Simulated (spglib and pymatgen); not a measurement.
An unreduced description of a crystal follows.

```cif
data_ErNi3Si
_chemical_formula_sum 'Er1 Ni3 Si1'
_space_group_name_H-M_alt 'P 1'
_space_group_IT_number 1
_cell_length_a 5.35107
_cell_length_b 5.70694
_cell_length_c 10.76846
_cell_angle_alpha 160.640
_cell_angle_beta 104.386
_cell_angle_gamma 90.000
loop_
_space_group_symop_operation_xyz
  'x, y, z'
loop_
_atom_site_label
_atom_site_type_symbol
_atom_site_fract_x
_atom_site_fract_y
_atom_site_fract_z
_atom_site_occupancy
Er1 Er 0.40548 0.97382 0.43049 1
Ni1 Ni 0.16345 0.48976 0.44643 1
Ni2 Ni 0.66345 0.48976 0.44643 1
Ni3 Ni 0.81525 0.79336 0.25003 1
Si1 Si 0.03742 0.23770 0.69437 1
```

**Question.** What is the symmetry of this crystal? Give space group, standard cell and sites.

**Answer.** Tetragonal, point group 4mm, Pearson symbol tI10; the primitive cell holds 5 atoms. Sites, in one of the equivalent choices of origin:

Space group I4mm (No. 107); a = b = 3.784 Å, c = 10.082 Å, α = β = γ = 90.00°

```csv
atom,site,symmetry,x,y,z
Er,2a,4mm,0.0000,0.0000,0.0115
Si,2a,4mm,0.0000,0.0000,0.3796
Ni,4b,2mm.,0.0000,0.5000,0.2536
Ni,2a,4mm,0.0000,0.0000,0.6018
```

Coordinates from mp-1225459 of the Materials Project (computed, not measured). Worked out with spglib and pymatgen to 0.01 Å.
